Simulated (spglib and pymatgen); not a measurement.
## K2MgF4: a form to analyse

Space group I4/mmm (No. 139); a = 3.954 Å, b = 3.954 Å, c = 13.120 Å, α = 90.00°, β = 90.00°, γ = 90.00°

| atom | site | symmetry | x | y | z |
|---|---|---|---|---|---|
| K | 4e | 4mm | 0.0000 | 0.0000 | 0.3523 |
| Mg | 2a | 4/mmm | 0.0000 | 0.0000 | 0.0000 |
| F | 4c | mmm. | 0.0000 | 0.5000 | 0.0000 |
| F | 4e | 4mm | 0.0000 | 0.0000 | 0.1525 |

Task: Which lines does a powder of this crystal give with Cu Kα radiation (λ = 1.54184 Å)?

Result: Simulated powder pattern, Cu Kα, λ = 1.54184 Å (kinematic, ideal powder, no thermal factors, no anomalous dispersion; the 30 strongest lines at most, above 1 %, up to 2θ = 90°):

```
2θ (°)  d (Å)  I/Imax (%)          hkl
------  -----  ----------  -----------
13.50   6.560          33        (002)
27.19   3.280         8.0        (004)
30.48   2.933          80        (103)
32.02   2.796         100        (110)
34.89   2.572          35        (112)
41.29   2.187          52        (006)
41.29   2.186          10        (105)
42.49   2.128          91        (114)
45.91   1.977          98        (200)
48.07   1.893         4.3        (202)
53.18   1.722          24        (116)
54.17   1.693         3.4        (204)
56.08   1.640         8.0        (008)
56.11   1.639          26        (213)
63.43   1.466          51  (206)+(215)
66.05   1.415         1.8        (118)
66.94   1.398          25        (220)
68.61   1.368         2.6        (109)
73.67   1.286         1.2        (224)
75.29   1.262          11        (208)
75.32   1.262         5.5        (303)
76.14   1.250          12        (310)
77.76   1.228         3.1        (312)
80.94   1.188          12     (1 1 10)
81.78   1.178          20  (226)+(305)
82.58   1.168          16        (314)
84.93   1.142         4.0     (1 0 11)
86.53   1.125         2.9        (219)
89.67   1.093         1.3     (0 0 12)
89.70   1.093         2.0     (2 0 10)
```

Structure: Materials Project mp-31212, relaxed with DFT. Worked out with spglib and pymatgen to 0.01 Å.
